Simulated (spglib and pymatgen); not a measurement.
```cif
data_Bi3Fe3O9
_chemical_formula_sum 'Fe3 Bi3 O9'
_space_group_name_H-M_alt 'R3m :H'
_space_group_IT_number 160
_space_group_name_Hall 'R 3 -2"'
_cell_length_a 5.66236
_cell_length_b 5.66236
_cell_length_c 7.21982
_cell_angle_alpha 90.000
_cell_angle_beta 90.000
_cell_angle_gamma 120.000
loop_
_atom_site_label
_atom_site_type_symbol
_atom_site_symmetry_multiplicity
_atom_site_Wyckoff_symbol
_atom_site_fract_x
_atom_site_fract_y
_atom_site_fract_z
_atom_site_occupancy
Fe1 Fe 3 a 0.00000 0.00000 0.95077 1
Bi1 Bi 3 a 0.00000 0.00000 0.52920 1
O1 O 9 b 0.35012 0.17506 0.08241 1
```

### Question
With the formal charges Fe +3, Bi +3, O -2, give the electrostatic site potentials and the Ewald energy per formula unit.

### Answer
Ewald energy -162.78 eV per FeBiO3 (-15706 kJ/mol). Potentials: Fe (3a) -35.98 V, Bi (3a) -28.30 V, O (9b) 22.12 V (zero of potential: the cell average). This is the point-charge term alone, without repulsion, polarisation or covalency.

Structure: Materials Project mp-22949, relaxed with DFT. Analysis: spglib and pymatgen, 0.01 Å.
